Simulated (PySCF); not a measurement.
```xyz
8

O      1.4710    -1.3412    -0.0072
C      1.2494    -0.1691    -0.0249
N     -0.0023     0.4304    -0.0083
C     -1.2475    -0.1815     0.0318
O     -1.4564    -1.3558     0.0596
H      2.0463     0.5994    -0.0579
H     -0.0078     1.4387    -0.0279
H     -2.0527     0.5790     0.0348
```

Charge 0, multiplicity 1.

Question: Give the Mulliken and meta-Löwdin atomic charges from B3LYP-D3(BJ)/def2-TZVP // PBE0-D4/def2-TZVP (PySCF 2.14.0).

Answer: 
| atom | Mulliken (e) | meta-Löwdin (e) |
|---|---|---|
| O1 | -0.24 | -0.39 |
| C2 | 0.17 | 0.33 |
| N3 | -0.23 | -0.28 |
| C4 | 0.17 | 0.33 |
| O5 | -0.24 | -0.39 |
| H6 | 0.07 | 0.08 |
| H7 | 0.22 | 0.25 |
| H8 | 0.07 | 0.08 |
